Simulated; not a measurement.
Input (B3LYP/6-31G*):

Input for the program:
```yaml
crystal:
  periodic: [false, false, false]
  atoms:
    - {symbol: Al, position_ang: [-0.00000000, -0.00000000, -0.65793774]}
    - {symbol: F, position_ang: [0.00000000, 0.00000000, 0.95035451]}
basis:
  gaussian:
    orbitals: 6-31G*
hamiltonian:
  xc: {name: B3LYP}
total_charge: 1
magnetization: {spin_polarized: true, initial_magnetization: 1}
relax: {f_tol: 0.003, max_steps: 120}
```

**Question.** What final total energy does it give?

**Answer.** -341.98001 Eh.
